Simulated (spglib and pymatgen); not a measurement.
Simulated powder pattern, Fe Kα, λ = 1.93735 Å (kinematic, ideal powder, no thermal factors, no anomalous dispersion; the 14 strongest lines at most, above 1 %, up to 2θ = 90°):

| 2θ (°) | I/Imax (%) |
|---|---|
| 27.02 | 6.6 |
| 28.71 | 3.4 |
| 35.73 | 32 |
| 36.82 | 100 |
| 42.46 | 46 |
| 42.67 | 4.1 |
| 54.39 | 4.2 |
| 60.87 | 26 |
| 62.34 | 26 |
| 64.43 | 4.7 |
| 72.62 | 11 |
| 73.97 | 23 |
| 74.65 | 13 |
| 78.34 | 11 |

Problem. Which structure gives this pattern?
(A) Gd6WO12, R-3, hexagonal axes (No. 148), a = b = 9.9036 Å, c = 9.4735 Å, α = β = 90.00°, γ = 120.00°
(B) GdGaO3, Pnma (No. 62), a = 5.6197 Å, b = 7.7033 Å, c = 5.3732 Å, α = β = γ = 90.00°
(C) La6WO12, R-3, hexagonal axes (No. 148), a = b = 10.2974 Å, c = 9.9241 Å, α = β = 90.00°, γ = 120.00°
(D) Na2W4O13, P-1 (No. 2), a = 3.8519 Å, b = 8.3307 Å, c = 8.4198 Å, α = 95.66°, β = 103.09°, γ = 90.41°

Solution. A, Gd6WO12, R-3, hexagonal axes (No. 148), a = b = 9.9036 Å, c = 9.4735 Å, α = β = 90.00°, γ = 120.00°

Other candidates: Na2W4O13, DFT-relaxed, Materials Project mp-27248; GdGaO3, DFT-relaxed, Materials Project mp-18656; La6WO12, DFT-relaxed, Materials Project mp-755135.

Coordinates from mp-753421 of the Materials Project (computed, not measured). (spglib and pymatgen; tolerance 0.01 Å.)
